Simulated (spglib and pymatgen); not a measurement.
Simulated powder pattern, Co Kα, λ = 1.79026 Å (kinematic, ideal powder, no thermal factors, no anomalous dispersion; the 14 strongest lines at most, above 1 %, up to 2θ = 90°):

```json
[
 {"2θ (°)": "13.20", "I/Imax (%)": "100"},
 {"2θ (°)": "19.37", "I/Imax (%)": "91"},
 {"2θ (°)": "23.41", "I/Imax (%)": "29"},
 {"2θ (°)": "23.79", "I/Imax (%)": "46"},
 {"2θ (°)": "24.47", "I/Imax (%)": "35"},
 {"2θ (°)": "27.88", "I/Imax (%)": "27"},
 {"2θ (°)": "28.27", "I/Imax (%)": "26"},
 {"2θ (°)": "33.57", "I/Imax (%)": "33"},
 {"2θ (°)": "33.63", "I/Imax (%)": "59"},
 {"2θ (°)": "34.27", "I/Imax (%)": "55"},
 {"2θ (°)": "34.52", "I/Imax (%)": "33"},
 {"2θ (°)": "34.73", "I/Imax (%)": "36"},
 {"2θ (°)": "34.74", "I/Imax (%)": "23"},
 {"2θ (°)": "35.49", "I/Imax (%)": "27"}
]
```

Question: To which candidate does the pattern belong?
(A) V2Co(PO5)2, P2₁/c (No. 14), a = 6.4357 Å, b = 7.4153 Å, c = 7.4459 Å, α = γ = 90.00°, β = 90.20°
(B) Na2V(PO4)2, P4bm (No. 100), a = b = 8.3511 Å, c = 5.0238 Å, α = β = γ = 90.00°
(C) BaV2(P2O7)2, P-1 (No. 2), a = 6.2620 Å, b = 6.3809 Å, c = 8.0633 Å, α = 96.44°, β = 101.24°, γ = 105.91°
(D) SrV2(P2O7)2, P-1 (No. 2), a = 4.8904 Å, b = 7.1924 Å, c = 8.0672 Å, α = 89.48°, β = 87.14°, γ = 73.99°

Answer: C, BaV2(P2O7)2, P-1 (No. 2), a = 6.2620 Å, b = 6.3809 Å, c = 8.0633 Å, α = 96.44°, β = 101.24°, γ = 105.91°

Other candidates: SrV2(P2O7)2, DFT-relaxed, Materials Project mp-505345; V2Co(PO5)2, DFT-relaxed, Materials Project mp-18729; Na2V(PO4)2, DFT-relaxed, Materials Project mp-19329.

The structure is the DFT-relaxed one (GGA, GGA+U or r2SCAN) of Materials Project entry mp-557348. By spglib and pymatgen, symprec 0.01 Å.
